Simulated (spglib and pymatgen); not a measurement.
Simulated powder pattern, Cu Kα1, λ = 1.54056 Å (kinematic, ideal powder, no thermal factors, no anomalous dispersion; the 14 strongest lines at most, above 1 %, up to 2θ = 90°):

```json
[
 {"2θ (°)": "17.52", "I/Imax (%)": "16"},
 {"2θ (°)": "21.33", "I/Imax (%)": "9.1"},
 {"2θ (°)": "24.88", "I/Imax (%)": "16"},
 {"2θ (°)": "27.87", "I/Imax (%)": "14"},
 {"2θ (°)": "32.99", "I/Imax (%)": "27"},
 {"2θ (°)": "35.36", "I/Imax (%)": "100"},
 {"2θ (°)": "39.82", "I/Imax (%)": "18"},
 {"2θ (°)": "43.44", "I/Imax (%)": "16"},
 {"2θ (°)": "52.72", "I/Imax (%)": "12"},
 {"2θ (°)": "54.37", "I/Imax (%)": "8.6"},
 {"2θ (°)": "57.50", "I/Imax (%)": "18"},
 {"2θ (°)": "60.39", "I/Imax (%)": "11"},
 {"2θ (°)": "70.62", "I/Imax (%)": "10.0"},
 {"2θ (°)": "74.47", "I/Imax (%)": "11"}
]
```

Which structure gives this pattern?
A) Tm(MnGe)2, I4/mmm (No. 139), a = b = 4.0405 Å, c = 10.9200 Å, α = β = γ = 90.00°
B) TmMgGa, P-62m (No. 189), a = b = 7.1552 Å, c = 4.3732 Å, α = β = 90.00°, γ = 120.00°
C) TmMgAu, P-62m (No. 189), a = b = 7.4808 Å, c = 4.0348 Å, α = β = 90.00°, γ = 120.00°
D) Tm2MgGe2, P4/mbm (No. 127), a = b = 7.1529 Å, c = 4.1629 Å, α = β = γ = 90.00°

D, Tm2MgGe2, P4/mbm (No. 127), a = b = 7.1529 Å, c = 4.1629 Å, α = β = γ = 90.00°

Other candidates: Tm(MnGe)2, DFT-relaxed, Materials Project mp-3985; TmMgAu, DFT-relaxed, Materials Project mp-1206259; TmMgGa, DFT-relaxed, Materials Project mp-11156.

Structure: Materials Project mp-865403, relaxed with DFT. (spglib and pymatgen; tolerance 0.01 Å.)
